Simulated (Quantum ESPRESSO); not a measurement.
# Al2Se2, 1 layer: a series in biaxial strain, part 6 of 8

Aim: how the results for Al2Se2, 1 layer change with biaxial strain.

Quantum ESPRESSO 7.5; plane-wave DFT, PBE, GBRV ultrasoft pseudopotentials.

So far. Step 6 (Bands along a path, -4 %): Along this path the valence top lies between K and Γ and the conduction bottom at K. Step 7 (Relaxing the ions, -3 %): The relaxation lowers the energy by 6 meV an atom.

**9. Relaxation with pw.x, 3 %**

m7.relax.in reads:

```
&control
  prefix = 'm7.relax'
  outdir = './out'
  pseudo_dir = './pseudo'
  nstep = 40
  forc_conv_thr = 0.0003
  calculation = 'relax'
  tstress = .true.
/
&system
  ibrav = 0
  nat = 4
  ntyp = 2
  ecutwfc = 50
  ecutrho = 250
  occupations = 'smearing'
  smearing = 'fd'
  degauss = 0.002
/
&electrons
  conv_thr = 1e-09
  mixing_beta = 0.4
  electron_maxstep = 120
  mixing_mode = 'plain'
/
&ions
/
ATOMIC_SPECIES
  Se  78.9710  se_pbe_v1.uspp.F.UPF
  Al  26.9815  al_pbe_v1.uspp.F.UPF
CELL_PARAMETERS angstrom
  3.88882071785000 0.00000000000000 0.00000000000000
  -1.94441035841000 3.36781753177000 0.00000000000000
  0.00000000000000 0.00000000000000 19.54041475200000
ATOMIC_POSITIONS crystal
  Se  0.333333333300 0.666666666700 0.374237673200
  Al  0.000000000000 0.000000000000 0.433912124600
  Al  0.000000000000 0.000000000000 0.566087875400
  Se  0.333333333300 0.666666666700 0.625762326800
K_POINTS automatic
  12 12 1 0 0 0
```

On the command line:

```sh
OMP_NUM_THREADS=1 mpirun -n 4 pw.x -nk 4 -in m7.relax.in > m7.relax.out
```

What it wrote:

```text
[banner, memory and clock lines left out]
Program PWSCF v.7.5 starts
[...]
Message from routine setup:
[...]
number of electrons       =        18.00
     number of Kohn-Sham states=           13
     kinetic-energy cutoff     =      50.0000  Ry
     charge density cutoff     =     250.0000  Ry
[...]
number of k points=    19  Fermi-Dirac smearing, width (Ry)=  0.0020
[...]
Dense  grid:   115271 G-vectors     FFT dimensions: (  40,  40, 192)
[...]
negative rho (up, down):  1.030E-04 0.000E+00
     Starting wfcs are   16 randomized atomic wfcs
[...]
negative rho (up, down):  4.981E-05 0.000E+00
[...]
estimated scf accuracy    <       0.09972030 Ry
[...]
negative rho (up, down):  8.250E-05 0.000E+00
[...]
estimated scf accuracy    <       0.02576487 Ry
[...]
negative rho (up, down):  1.154E-04 0.000E+00
[...]
estimated scf accuracy    <       0.00904220 Ry
[...]
negative rho (up, down):  1.397E-04 0.000E+00
[...]
estimated scf accuracy    <       0.00073980 Ry
[...]
negative rho (up, down):  1.537E-04 0.000E+00
[...]
estimated scf accuracy    <       0.00014420 Ry
[...]
negative rho (up, down):  1.613E-04 0.000E+00
[...]
estimated scf accuracy    <       0.00001770 Ry
[...]
negative rho (up, down):  1.657E-04 0.000E+00
[...]
estimated scf accuracy    <       0.00000117 Ry
[...]
negative rho (up, down):  1.682E-04 0.000E+00
[...]
estimated scf accuracy    <       0.00000006 Ry
[...]
negative rho (up, down):  1.699E-04 0.000E+00
[...]
estimated scf accuracy    <       0.00000005 Ry
[...]
negative rho (up, down):  1.709E-04 0.000E+00
[...]
estimated scf accuracy    <          1.2E-09 Ry
[...]
negative rho (up, down):  1.724E-04 0.000E+00
[...]
the Fermi energy is    -0.9506 ev
!    total energy              =    -100.82537123 Ry
     estimated scf accuracy    <          5.4E-11 Ry
     smearing contrib. (-TS)   =      -0.00000000 Ry
     internal energy E=F+TS    =    -100.82537123 Ry
[...]
one-electron contribution =    -195.28587497 Ry
     hartree contribution      =     101.57811754 Ry
     xc contribution           =     -67.81043416 Ry
     ewald contribution        =      60.69282036 Ry
     convergence has been achieved in  11 iterations
     negative rho (up, down):  1.724E-04 0.000E+00
[...]
Total force =     0.026719     Total SCF correction =     0.000017
[...]
negative rho (up, down):  1.724E-04 0.000E+00
[...]
negative rho (up, down):  1.678E-04 0.000E+00
[...]
negative rho (up, down):  1.661E-04 0.000E+00
[...]
estimated scf accuracy    <       0.00002690 Ry
[...]
negative rho (up, down):  1.658E-04 0.000E+00
[...]
estimated scf accuracy    <       0.00000760 Ry
[...]
negative rho (up, down):  1.668E-04 0.000E+00
[...]
estimated scf accuracy    <       0.00000203 Ry
[...]
negative rho (up, down):  1.672E-04 0.000E+00
[...]
estimated scf accuracy    <       0.00000015 Ry
[...]
negative rho (up, down):  1.674E-04 0.000E+00
[...]
estimated scf accuracy    <       0.00000001 Ry
[...]
negative rho (up, down):  1.674E-04 0.000E+00
[...]
estimated scf accuracy    <          1.9E-09 Ry
[...]
negative rho (up, down):  1.674E-04 0.000E+00
[...]
estimated scf accuracy    <          1.4E-09 Ry
[...]
negative rho (up, down):  1.675E-04 0.000E+00
[...]
the Fermi energy is    -0.9506 ev
!    total energy              =    -100.82594958 Ry
     estimated scf accuracy    <          1.7E-11 Ry
     smearing contrib. (-TS)   =      -0.00000000 Ry
     internal energy E=F+TS    =    -100.82594958 Ry
[...]
one-electron contribution =    -195.77617640 Ry
     hartree contribution      =     101.82008876 Ry
     xc contribution           =     -67.81807961 Ry
     ewald contribution        =      60.94821767 Ry
     convergence has been achieved in   8 iterations
     negative rho (up, down):  1.675E-04 0.000E+00
[...]
Total force =     0.016913     Total SCF correction =     0.000006
[...]
negative rho (up, down):  1.675E-04 0.000E+00
[...]
negative rho (up, down):  1.653E-04 0.000E+00
[...]
negative rho (up, down):  1.627E-04 0.000E+00
[...]
estimated scf accuracy    <       0.00002464 Ry
[...]
negative rho (up, down):  1.621E-04 0.000E+00
[...]
estimated scf accuracy    <       0.00000629 Ry
[...]
negative rho (up, down):  1.625E-04 0.000E+00
[...]
estimated scf accuracy    <       0.00000172 Ry
[...]
negative rho (up, down):  1.631E-04 0.000E+00
[...]
estimated scf accuracy    <       0.00000012 Ry
[...]
negative rho (up, down):  1.633E-04 0.000E+00
[...]
estimated scf accuracy    <          8.8E-09 Ry
[...]
negative rho (up, down):  1.635E-04 0.000E+00
[...]
estimated scf accuracy    <          2.3E-09 Ry
[...]
negative rho (up, down):  1.635E-04 0.000E+00
[...]
estimated scf accuracy    <          1.2E-09 Ry
[...]
negative rho (up, down):  1.636E-04 0.000E+00
[...]
the Fermi energy is    -0.9497 ev
!    total energy              =    -100.82627610 Ry
     estimated scf accuracy    <          3.8E-11 Ry
     smearing contrib. (-TS)   =      -0.00000000 Ry
     internal energy E=F+TS    =    -100.82627610 Ry
[...]
one-electron contribution =    -196.34941263 Ry
     hartree contribution      =     102.10375236 Ry
     xc contribution           =     -67.82581998 Ry
     ewald contribution        =      61.24520414 Ry
     convergence has been achieved in   8 iterations
     negative rho (up, down):  1.636E-04 0.000E+00
[...]
Total force =     0.009620     Total SCF correction =     0.000015
[...]
negative rho (up, down):  1.636E-04 0.000E+00
[...]
negative rho (up, down):  1.667E-04 0.000E+00
[...]
negative rho (up, down):  1.630E-04 0.000E+00
[...]
estimated scf accuracy    <       0.00003931 Ry
[...]
negative rho (up, down):  1.625E-04 0.000E+00
[...]
estimated scf accuracy    <       0.00001173 Ry
[...]
negative rho (up, down):  1.629E-04 0.000E+00
[...]
estimated scf accuracy    <       0.00000249 Ry
[...]
negative rho (up, down):  1.634E-04 0.000E+00
[...]
estimated scf accuracy    <       0.00000015 Ry
[...]
negative rho (up, down):  1.639E-04 0.000E+00
[...]
estimated scf accuracy    <          8.1E-09 Ry
[...]
negative rho (up, down):  1.642E-04 0.000E+00
[...]
estimated scf accuracy    <          1.6E-09 Ry
[...]
negative rho (up, down):  1.643E-04 0.000E+00
[...]
negative rho (up, down):  1.646E-04 0.000E+00
[...]
negative rho (up, down):  1.650E-04 0.000E+00
[...]
negative rho (up, down):  1.651E-04 0.000E+00
[...]
estimated scf accuracy    <       0.00000831 Ry
[...]
negative rho (up, down):  1.655E-04 0.000E+00
[...]
estimated scf accuracy    <       0.00000345 Ry
[...]
negative rho (up, down):  1.658E-04 0.000E+00
[...]
estimated scf accuracy    <       0.00000040 Ry
[...]
negative rho (up, down):  1.662E-04 0.000E+00
[...]
estimated scf accuracy    <       0.00000003 Ry
[...]
negative rho (up, down):  1.664E-04 0.000E+00
[...]
estimated scf accuracy    <          6.0E-09 Ry
[...]
negative rho (up, down):  1.665E-04 0.000E+00
[...]
estimated scf accuracy    <          1.7E-10 Ry
[...]
negative rho (up, down):  1.666E-04 0.000E+00
[...]
estimated scf accuracy    <          9.8E-11 Ry
[...]
negative rho (up, down):  1.668E-04 0.000E+00
[...]
the Fermi energy is    -0.9430 ev
!    total energy              =    -100.82652698 Ry
     estimated scf accuracy    <          1.7E-12 Ry
     smearing contrib. (-TS)   =      -0.00000000 Ry
     internal energy E=F+TS    =    -100.82652698 Ry
[...]
one-electron contribution =    -197.67733588 Ry
     hartree contribution      =     102.76335265 Ry
     xc contribution           =     -67.83972630 Ry
     ewald contribution        =      61.92718255 Ry
     convergence has been achieved in   8 iterations
     negative rho (up, down):  1.668E-04 0.000E+00
[...]
Total force =     0.007782     Total SCF correction =     0.000001
[...]
negative rho (up, down):  1.668E-04 0.000E+00
[...]
negative rho (up, down):  1.707E-04 0.000E+00
[...]
negative rho (up, down):  1.698E-04 0.000E+00
[...]
estimated scf accuracy    <       0.00000897 Ry
[...]
negative rho (up, down):  1.701E-04 0.000E+00
[...]
estimated scf accuracy    <       0.00000375 Ry
[...]
negative rho (up, down):  1.696E-04 0.000E+00
[...]
estimated scf accuracy    <       0.00000053 Ry
[...]
negative rho (up, down):  1.698E-04 0.000E+00
[...]
estimated scf accuracy    <       0.00000004 Ry
[...]
negative rho (up, down):  1.701E-04 0.000E+00
[...]
estimated scf accuracy    <          4.6E-09 Ry
[...]
negative rho (up, down):  1.702E-04 0.000E+00
[...]
estimated scf accuracy    <          2.9E-10 Ry
[...]
negative rho (up, down):  1.703E-04 0.000E+00
[...]
estimated scf accuracy    <          1.0E-10 Ry
[...]
negative rho (up, down):  1.705E-04 0.000E+00
[...]
the Fermi energy is    -0.9376 ev
!    total energy              =    -100.82661313 Ry
     estimated scf accuracy    <          1.7E-12 Ry
     smearing contrib. (-TS)   =      -0.00000000 Ry
     internal energy E=F+TS    =    -100.82661313 Ry
[...]
one-electron contribution =    -198.23148512 Ry
     hartree contribution      =     103.03964394 Ry
     xc contribution           =     -67.84381672 Ry
     ewald contribution        =      62.20904477 Ry
     convergence has been achieved in   8 iterations
     negative rho (up, down):  1.705E-04 0.000E+00
[...]
Total force =     0.007015     Total SCF correction =     0.000002
[...]
negative rho (up, down):  1.705E-04 0.000E+00
[...]
negative rho (up, down):  1.839E-04 0.000E+00
[...]
negative rho (up, down):  1.781E-04 0.000E+00
[...]
estimated scf accuracy    <       0.00001912 Ry
[...]
negative rho (up, down):  1.773E-04 0.000E+00
[...]
estimated scf accuracy    <       0.00000757 Ry
[...]
negative rho (up, down):  1.764E-04 0.000E+00
[...]
estimated scf accuracy    <       0.00000141 Ry
[...]
negative rho (up, down):  1.771E-04 0.000E+00
[...]
estimated scf accuracy    <       0.00000006 Ry
[...]
negative rho (up, down):  1.775E-04 0.000E+00
[...]
estimated scf accuracy    <          9.4E-09 Ry
[...]
negative rho (up, down):  1.778E-04 0.000E+00
[...]
estimated scf accuracy    <          4.7E-10 Ry
[...]
negative rho (up, down):  1.780E-04 0.000E+00
[...]
estimated scf accuracy    <          2.4E-10 Ry
[...]
negative rho (up, down):  1.783E-04 0.000E+00
[...]
the Fermi energy is    -0.9280 ev
!    total energy              =    -100.82671975 Ry
     estimated scf accuracy    <          9.6E-12 Ry
     smearing contrib. (-TS)   =      -0.00000000 Ry
     internal energy E=F+TS    =    -100.82671975 Ry
[...]
one-electron contribution =    -199.09262664 Ry
     hartree contribution      =     103.46944206 Ry
     xc contribution           =     -67.84947203 Ry
     ewald contribution        =      62.64593686 Ry
     convergence has been achieved in   8 iterations
     negative rho (up, down):  1.783E-04 0.000E+00
[...]
Total force =     0.004376     Total SCF correction =     0.000007
[...]
negative rho (up, down):  1.783E-04 0.000E+00
[...]
negative rho (up, down):  1.871E-04 0.000E+00
[...]
negative rho (up, down):  1.826E-04 0.000E+00
[...]
estimated scf accuracy    <       0.00001093 Ry
[...]
negative rho (up, down):  1.823E-04 0.000E+00
[...]
estimated scf accuracy    <       0.00000419 Ry
[...]
negative rho (up, down):  1.822E-04 0.000E+00
[...]
estimated scf accuracy    <       0.00000104 Ry
[...]
negative rho (up, down):  1.828E-04 0.000E+00
[...]
estimated scf accuracy    <       0.00000003 Ry
[...]
negative rho (up, down):  1.831E-04 0.000E+00
[...]
estimated scf accuracy    <          5.0E-09 Ry
[...]
negative rho (up, down):  1.833E-04 0.000E+00
[...]
estimated scf accuracy    <          1.8E-10 Ry
[...]
negative rho (up, down):  1.835E-04 0.000E+00
[...]
estimated scf accuracy    <          2.7E-11 Ry
[...]
negative rho (up, down):  1.837E-04 0.000E+00
[...]
the Fermi energy is    -0.9193 ev
!    total energy              =    -100.82675621 Ry
     estimated scf accuracy    <          6.0E-12 Ry
     smearing contrib. (-TS)   =      -0.00000000 Ry
     internal energy E=F+TS    =    -100.82675621 Ry
[...]
one-electron contribution =    -199.76990445 Ry
     hartree contribution      =     103.80782490 Ry
     xc contribution           =     -67.85332073 Ry
     ewald contribution        =      62.98864407 Ry
     convergence has been achieved in   8 iterations
     negative rho (up, down):  1.837E-04 0.000E+00
[...]
Total force =     0.000869     Total SCF correction =     0.000005
[...]
negative rho (up, down):  1.837E-04 0.000E+00
[...]
negative rho (up, down):  1.839E-04 0.000E+00
[...]
negative rho (up, down):  1.838E-04 0.000E+00
[...]
estimated scf accuracy    <       0.00000019 Ry
[...]
negative rho (up, down):  1.838E-04 0.000E+00
[...]
estimated scf accuracy    <       0.00000008 Ry
[...]
negative rho (up, down):  1.838E-04 0.000E+00
[...]
estimated scf accuracy    <          8.8E-09 Ry
[...]
negative rho (up, down):  1.838E-04 0.000E+00
[...]
estimated scf accuracy    <          6.9E-10 Ry
[...]
negative rho (up, down):  1.838E-04 0.000E+00
[...]
estimated scf accuracy    <          1.4E-10 Ry
[...]
negative rho (up, down):  1.838E-04 0.000E+00
[...]
the Fermi energy is    -0.9195 ev
!    total energy              =    -100.82675719 Ry
     estimated scf accuracy    <          2.3E-12 Ry
     smearing contrib. (-TS)   =      -0.00000000 Ry
     internal energy E=F+TS    =    -100.82675719 Ry
[...]
one-electron contribution =    -199.70954090 Ry
     hartree contribution      =     103.77784989 Ry
     xc contribution           =     -67.85267386 Ry
     ewald contribution        =      62.95760768 Ry
     convergence has been achieved in   6 iterations
     negative rho (up, down):  1.838E-04 0.000E+00
[...]
Total force =     0.000310     Total SCF correction =     0.000002
[...]
negative rho (up, down):  1.838E-04 0.000E+00
[...]
```

Run time: 2.6 min. Hardware: 4 MPI ranks of Arm Neoverse V1, shared host; peak memory 0.85 GiB.

The steps of the relaxation:

```
step  energy less that of the first step (eV)  largest force (eV/Å)
   1                                   0.0000                0.3586
   2                                  -0.0079                0.2630
   3                                  -0.0123                0.1739
   4                                  -0.0148                0.1165
   5                                  -0.0157                0.1350
   6                                  -0.0169                0.1261
   7                                  -0.0183                0.0795
   8                                  -0.0188                0.0121
   9                                  -0.0189                0.0042
```

The atoms that moved most (Å):

```
atom     dx     dy      dz  length
 Se1  0.000  0.000   0.055   0.055
 Se4  0.000  0.000  -0.055   0.055
```

The relaxed structure:

```xyz
4
Lattice="3.8888 0.0000 0.0000 -1.9444 3.3678 0.0000 0.0000 0.0000 19.5404" Properties=species:S:1:pos:R:3
Se    0.0000    2.2452    7.3676
Al    0.0000    0.0000    8.4806
Al    0.0000    0.0000   11.0598
Se    0.0000    2.2452   12.1728
```

The relaxation lowers the energy by 5 meV an atom.

Numbers from this step:

- free energy: -1371.8179 eV
- Fermi energy: -0.9195 eV

**10. Self-consistent run, 3 %**

m7.scf.in reads:

```
&control
  prefix = 'm7.scf'
  outdir = './out'
  pseudo_dir = './pseudo'
  calculation = 'scf'
  tprnfor = .true.
/
&system
  ibrav = 0
  nat = 4
  ntyp = 2
  ecutwfc = 40
  ecutrho = 200
  occupations = 'smearing'
  smearing = 'fd'
  degauss = 0.002
  nbnd = 13
/
&electrons
  conv_thr = 1e-09
  mixing_beta = 0.4
  electron_maxstep = 120
  mixing_mode = 'plain'
/
ATOMIC_SPECIES
  Se  78.9710  se_pbe_v1.uspp.F.UPF
  Al  26.9815  al_pbe_v1.uspp.F.UPF
CELL_PARAMETERS angstrom
  3.88882071785000 0.00000000000000 0.00000000000000
  -1.94441035841000 3.36781753177000 0.00000000000000
  0.00000000000000 0.00000000000000 19.54041475200000
ATOMIC_POSITIONS crystal
  Se  0.333333333300 0.666666666700 0.377045602400
  Al  0.000000000000 0.000000000000 0.434004382800
  Al  0.000000000000 0.000000000000 0.565995617200
  Se  0.333333333300 0.666666666700 0.622954397600
K_POINTS automatic
  12 12 1 0 0 0
```

On the command line:

```sh
OMP_NUM_THREADS=1 mpirun -n 4 pw.x -nk 4 -in m7.scf.in > m7.scf.out
```

What it wrote:

```text
[banner, memory and clock lines left out]
Program PWSCF v.7.5 starts
[...]
Message from routine setup:
[...]
number of electrons       =        18.00
     number of Kohn-Sham states=           13
     kinetic-energy cutoff     =      40.0000  Ry
     charge density cutoff     =     200.0000  Ry
[...]
number of k points=    19  Fermi-Dirac smearing, width (Ry)=  0.0020
[...]
Dense  grid:    82619 G-vectors     FFT dimensions: (  36,  36, 180)
[...]
negative rho (up, down):  1.953E-04 0.000E+00
     Starting wfcs are   16 randomized atomic wfcs
[...]
negative rho (up, down):  2.634E-04 0.000E+00
[...]
estimated scf accuracy    <       0.10011253 Ry
[...]
negative rho (up, down):  3.128E-04 0.000E+00
[...]
estimated scf accuracy    <       0.02301221 Ry
[...]
negative rho (up, down):  3.393E-04 0.000E+00
[...]
estimated scf accuracy    <       0.00664649 Ry
[...]
negative rho (up, down):  3.550E-04 0.000E+00
[...]
estimated scf accuracy    <       0.00067054 Ry
[...]
negative rho (up, down):  3.642E-04 0.000E+00
[...]
estimated scf accuracy    <       0.00007721 Ry
[...]
negative rho (up, down):  3.673E-04 0.000E+00
[...]
estimated scf accuracy    <       0.00007110 Ry
[...]
negative rho (up, down):  3.697E-04 0.000E+00
[...]
estimated scf accuracy    <       0.00000027 Ry
[...]
negative rho (up, down):  3.713E-04 0.000E+00
[...]
estimated scf accuracy    <       0.00000003 Ry
[...]
negative rho (up, down):  3.724E-04 0.000E+00
[...]
estimated scf accuracy    <       0.00000006 Ry
[...]
negative rho (up, down):  3.740E-04 0.000E+00
[...]
the Fermi energy is    -0.9194 ev
!    total energy              =    -100.82664119 Ry
     estimated scf accuracy    <          4.9E-10 Ry
     smearing contrib. (-TS)   =      -0.00000000 Ry
     internal energy E=F+TS    =    -100.82664119 Ry
[...]
one-electron contribution =    -199.70864333 Ry
     hartree contribution      =     103.77750794 Ry
     xc contribution           =     -67.85311349 Ry
     ewald contribution        =      62.95760769 Ry
     convergence has been achieved in  10 iterations
     negative rho (up, down):  3.740E-04 0.000E+00
[...]
Total force =     0.000299     Total SCF correction =     0.000040
[...]
```

Elapsed: 14 s, on 4 MPI ranks; peak memory 0.44 GiB.

Numbers from this step:

| Item | Value |
| --- | --- |
| free energy | -1371.8163 eV |
| Fermi energy | -0.9194 eV |
| valence top, on the run's zero | -1.835 eV |
| conduction bottom, on the run's zero | 0.01445 eV |
| gap by band count | 1.849 eV |

(Part 6 of 8 ends here.)

[Logs are printed without paths, hosts, clocks, repeated set-up lines and the standing remarks that a program may print on its own settings, such as how far it seeks lower states.]

[Hosts, paths, dates, database ids (printed as entryN), source tags and the programs' standing remarks are cut or masked in the printed files.]

[Maps of the electrostatic potential energy from the unnamed code leave out the sawtooth potential of an applied field or a dipole correction, so their vacuum need not be flat; planar profiles and work functions include it.]
